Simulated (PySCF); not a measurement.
Gas-phase reaction: 2 GeH3 + 2 Br2 ⇌ 2 GeBr2 + 3 H2

Energies from PySCF (xtb for GFN2), thermal terms from the rigid-rotor harmonic-oscillator model, ideal gas at 1 bar. † marks an energy on the PBE0/def2-TZVP geometry and frequencies; other levels use their own. CCSD(T) freezes the core. 6-31G* has spherical d functions here. Open shells (unrestricted): GeH3 (multiplicity 2); the rest are closed-shell singlets. GFN2 has no spin-polarisation term. B3LYP is the form with VWN-RPA correlation. Br, Ge: all electrons, no relativistic terms. GeH3: computed as isolated molecules; such fragments, hydroxides, amides, oligomers or adducts are transient or little studied in the gas. CCSD(T) isn't extrapolated to the basis-set limit; its ΔH°(298 K) is -593.1 kJ in def2-SVP and -616.9 kJ in def2-TZVPP. The harmonic model lacks anharmonicity and excited electronic states, which grow with temperature; levels with a mode under 35 cm⁻¹ are left out. Soft modes under 120 cm⁻¹ make the harmonic entropy rough for GeBr2.

ΔH° and ΔS° at 298 K: B3LYP/6-31G* -663 kJ, 80 J/K; BLYP/def2-TZVP† -672 kJ, 79 J/K; CCSD(T)/def2-SVP† -593 kJ, 79 J/K; GFN2-xTB -775 kJ, 82 J/K.

With the heat capacities included, give log10 K (1 bar) at 500, 600, 1000, 1600, 1800 K from B3LYP/6-31G*, BLYP/def2-TZVP†, CCSD(T)/def2-SVP†, GFN2-xTB.


```
T (K)  B3LYP/6-31G*  BLYP/def2-TZVP†  CCSD(T)/def2-SVP†  GFN2-xTB
-----  ------------  ---------------  -----------------  --------
500            73.6             74.6               66.3      85.4
600            62.2             63.0               56.1      72.1
1000           39.5             40.0               35.8      45.4
1600           26.7             27.0               24.4      30.3
1800           24.3             24.5               22.2      27.5
```
